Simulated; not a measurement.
The crystal is WSe2 (2H monolayer).

The cell holds 3 atoms: 1 W and 2 Se. Cell: a = 3.285 Å, b = 3.285 Å, c = 29.900 Å, α = 90.0°, β = 90.0°, γ = 120.0°. Vacuum lies along c.

```xyz
3
Lattice="3.2850 0.0000 0.0000 -1.6425 2.8449 0.0000 0.0000 0.0000 29.9000" Properties=species:S:1:pos:R:3
W     0.0000    1.8966   14.9500
Se    1.6425    0.9483   16.6348
Se    1.6425    0.9483   13.2652
```

The structure was relaxed with PBE-D3(BJ). In the band run's own cell and settings the largest force is 0.12 eV/Å. The runs that relaxed it are not among those shown. Spin-orbit coupling is left out unless a run names it. PAW set soft_2, made with PBE.

Gaps computed with an electronic-structure code without a self-energy: PBE 1.65 eV and HSE06 2.15 eV.

Question: What gap should G0W0 on PBE give (9×9×1 mesh, 541 empty bands, screening to 90 eV, default PAW files)?

About 2.41 eV: on its mesh the run moves the gap from 1.67 eV by +0.74 eV. A band edge moves to another state on the way. Among the scalar-relativistic levels given, HSE06 is nearest (−0.26 eV). Bands and cutoff are finite, so the gap is not at the basis limit. The miss can reach some tenths of an eV and take either sign; the mesh is an error of its own. The mesh in the plane is coarse for a sheet; gap and any exciton binding can still move on denser ones. The many-body steps are scalar-relativistic: spin-orbit coupling is not in them.

Measured cost of this study's runs, whether or not they are used above (WSe2, 3 atoms, cutoff 420 eV), all on 1 × NVIDIA H100 80GB HBM3 (shared by up to 6 runs) with 3 threads of AMD EPYC 7R13 (Zen 3), shared host:

| run | level | k-mesh | empty bands | screening cutoff | frequencies | wall time |
| --- | --- | --- | --- | --- | --- | --- |
| SCF and bands | PBE | 6×6×1 | – | – | – | 8.4 s |
| G0W0 | PBE | 9×9×1 | 541 | 90 eV | contour deformation | 1.9 min |
| SCF and bands | HSE06 | 6×6×1 | – | – | – | 21 s |

[Paths, hosts, dates, memory and timing lines, banners, echoed tables and standing remarks are left out of the program output.]

[Logs are printed without paths, hosts, clocks, repeated set-up lines and the standing remarks that a program may print on its own settings, such as how far it seeks lower states.]

[Runs of the session that timed out or met a known fault of the program may be left out.]

[Cells called generated may have been cut or substituted from an entry of the Crystallography Open Database or the Materials Project.]

[Hosts, paths, dates, database ids (printed as entryN), source tags and the programs' standing remarks are cut or masked in the printed files.]
